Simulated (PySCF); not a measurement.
Gas-phase reaction: 2 GaF + 2 F2O → 2 GaF3 + O2

Method: PySCF energies plus ideal-gas RRHO corrections (1 bar). † marks an energy on the PBE0/def2-TZVP geometry and frequencies; other levels use their own. 6-31G* has spherical d functions here. Open shells (unrestricted): O2 (multiplicity 3); the rest are closed-shell singlets. Ga: all electrons, no relativistic terms. The harmonic model lacks anharmonicity and excited electronic states, which grow with temperature; levels with a mode under 35 cm⁻¹ are left out.

```csv
level,"ΔE electronic, kJ","ΔH°(298 K), kJ","ΔS°(298 K), J/K","ΔG°(1600 K), kJ"
BLYP/def2-TZVP†,-1195,-1190,-157,-955
HF/6-31G*,-1556,-1552,-160,-1315
PBE/def2-TZVP†,-1226,-1221,-157,-986
PBE0/def2-QZVP†,-1351,-1345,-157,-1110
LDA/def2-TZVP†,-1256,-1251,-157,-1016
```
ΔH° is lowest at HF/6-31G* and highest at BLYP/def2-TZVP†. No reference value is set beside these.
